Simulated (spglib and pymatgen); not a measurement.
## Y2HgO4 structure problem

Y$_{2}$HgO$_{4}$: monoclinic, a = 13.5992 Å, b = 3.6061 Å, c = 10.0804 Å, α = 90.00°, β = 122.69°, γ = 90.00°.

### Question
Compute d for (-2 3 0) and (3 -1 3) and their interplanar angle.

### Answer
d(-2 3 0) = 1.176 Å, d(3 -1 3) = 1.642 Å, angle between normals 126.8°; both lie in the zone [9 6 -7].

### Question
Compute d for (230) and (102) and their interplanar angle.

### Answer
d(230) = 1.176 Å, d(102) = 3.421 Å, angle between normals 81.3°; both lie in the zone [6 -4 -3].

### Question
Compute d for (010) and (230) and their interplanar angle.

### Answer
d(010) = 3.606 Å, d(230) = 1.176 Å, angle between normals 11.9°; both lie in the zone [0 0 -1].

Structure: Materials Project mp-756103, relaxed with DFT. By spglib and pymatgen, symprec 0.01 Å.
